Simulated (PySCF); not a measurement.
Gas-phase reaction: SnHCl₃ + H ⇌ SnH₂Cl₂ + Cl

Energies from PySCF (xtb for GFN2), thermal terms from the rigid-rotor harmonic-oscillator model, ideal gas at 1 bar. † marks an energy on the PBE0/def2-TZVP geometry and frequencies; other levels use their own. MP2 and CCSD(T) freeze the core. Open shells (unrestricted): H (multiplicity 2), Cl (multiplicity 2, electronic degeneracy 6); the rest are closed-shell singlets. GFN2 has no spin-polarisation term. Spin-orbit splitting is ignored; it lowers the true energy and changes the entropy of Cl. Sn: scalar-relativistic def2 core potential, no spin-orbit coupling. SnHCl₃, SnH₂Cl₂: computed as isolated molecules; such fragments, hydroxides, amides, oligomers or adducts are transient or little studied in the gas. MP2 isn't extrapolated to the basis-set limit; its ΔH°(298 K) is 72.8 kJ in def2-SVP and 86.7 kJ in def2-TZVPP. CCSD(T) isn't extrapolated to the basis-set limit; its ΔH°(298 K) is 46.2 kJ in def2-SVP and 54.7 kJ in def2-TZVPP. The harmonic model lacks anharmonicity and excited electronic states, which grow with temperature; levels with a mode under 35 cm⁻¹ are left out. Soft modes under 120 cm⁻¹ make the harmonic entropy rough for SnHCl₃, SnH₂Cl₂.

| level | ΔE electronic, kJ | ΔH°(298 K), kJ | ΔS°(298 K), J/K | ΔG°(600 K), kJ |
|---|---|---|---|---|
| CCSD(T)/def2-SVP† | 35 | 46 | 23 | 34 |
| GFN2-xTB | 2 | 11 | 18 | 2 |
| MP2/def2-SVP† | 61 | 73 | 23 | 61 |
| MP2/def2-TZVPP† | 75 | 87 | 23 | 75 |
| PBE0/def2-QZVP† | 61 | 72 | 23 | 60 |
| LDA/def2-TZVP† | 85 | 96 | 23 | 84 |
| ωB97M-V/def2-TZVP† | 58 | 70 | 23 | 58 |
| ωB97X-V/def2-TZVP† | 56 | 68 | 23 | 56 |
ΔH° is lowest at GFN2-xTB and highest at LDA/def2-TZVP†. No reference value is set beside these.
